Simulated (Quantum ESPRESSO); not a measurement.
Mg3ZnO4 (changed cell): field gradients at the nuclei

```yaml
crystal:
  lattice:
    - [4.23728, 0.00000, 0.00000]
    - [0.00000, 4.23728, 0.00000]
    - [0.00000, 0.00000, 4.36568]
  atoms:
    - { symbol: Mg, position: [0.00000, 0.50000, 0.50000] }
    - { symbol: Mg, position: [0.50000, 0.00000, 0.50000] }
    - { symbol: Mg, position: [0.50000, 0.50000, 0.00000] }
    - { symbol: Zn, position: [0.00000, 0.00000, 0.00000] }
    - { symbol: O, position: [0.50000, 0.00000, 0.00000] }
    - { symbol: O, position: [0.00000, 0.50000, 0.00000] }
    - { symbol: O, position: [0.00000, 0.00000, 0.50000] }
    - { symbol: O, position: [0.50000, 0.50000, 0.50000] }
```
The cell was made here from a computed Materials Project entry: strained by +2 % along the cube axis and by -1 % across it, atoms relaxed (PBE without dispersion, pw.x of a modified build of Quantum ESPRESSO, symmetry kept). The parent is Mg3ZnO4 in Pm-3m; whether this form has been observed was not checked. Stability against distortions was not tested.

Principal values are ordered |Vxx| ≤ |Vyy| ≤ |Vzz|, η = (Vxx − Vyy)/Vzz, and C_Q = eQVzz/h is given by its size. Cores are frozen. Against all-electron runs on small test molecules, this scheme's |Vzz| missed by +4 % on Zn, −2 to +6 % on O. Mg had no test against all-electron runs.

Quadrupole moments taken as inputs (sizes, barn, from the tables of PySCF and pymatgen): ²⁵Mg 0.199, ⁶⁷Zn 0.15, ¹⁷O 0.0256.

Task: What do the calculations give at each independent site (field gradients by the PAW reconstruction of the field gradient on a scalar-relativistic PBE ground state (Quantum ESPRESSO, JTH datasets), 22.5 Ha, k-mesh 5×5×5 through Γ)?

Result: 
```json
[
 {"site": "Mg1 (atoms 1, 2)", "site symmetry": "mmm", "Vzz (a.u.)": "0.083", "η_Q": "0.12", "∣C_Q∣ (MHz)": "3.90 (²⁵Mg)"},
 {"site": "Mg2 (atom 3)", "site symmetry": "4/mmm", "Vzz (a.u.)": "0.065", "η_Q": "0.00", "∣C_Q∣ (MHz)": "3.06 (²⁵Mg)"},
 {"site": "Zn (atom 4)", "site symmetry": "4/mmm", "Vzz (a.u.)": "0.180", "η_Q": "0.00", "∣C_Q∣ (MHz)": "6.34 (⁶⁷Zn)"},
 {"site": "O1 (atoms 5, 6)", "site symmetry": "mmm", "Vzz (a.u.)": "0.420", "η_Q": "0.11", "∣C_Q∣ (MHz)": "2.53 (¹⁷O)"},
 {"site": "O2 (atom 7)", "site symmetry": "4/mmm", "Vzz (a.u.)": "0.390", "η_Q": "0.00", "∣C_Q∣ (MHz)": "2.35 (¹⁷O)"},
 {"site": "O3 (atom 8)", "site symmetry": "4/mmm", "Vzz (a.u.)": "0.043", "η_Q": "0.00", "∣C_Q∣ (MHz)": "0.26 (¹⁷O)"}
]
```
